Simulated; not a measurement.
Species: C2H9NSn, SMILES `C[N](C)[SnH3]` (charge 0, multiplicity 1).

Q: Give a relaxed geometry from B3LYP-D3(BJ)/def2-SVP.

A: the end point of this relaxation (outside a Z-matrix the atoms follow the SMILES, hydrogens last).
Z-matrix (Å, degrees):
```
N
C 1 1.4471
H 2 1.1023 1 110.93
H 2 1.1081 3 107.03 1 -120.33
H 2 1.1140 3 107.56 4 -114.20
C 1 1.4471 2 113.17 3 -176.77
H 6 1.1023 1 110.93 2 176.73
H 6 1.1081 7 107.03 1 120.34
H 6 1.1140 7 107.56 8 114.19
Sn 1 2.0610 2 118.18 3 39.01
H 10 1.7172 1 105.53 2 -48.62
H 10 1.7172 11 112.75 3 136.91
H 10 1.7324 11 110.01 12 123.16
```
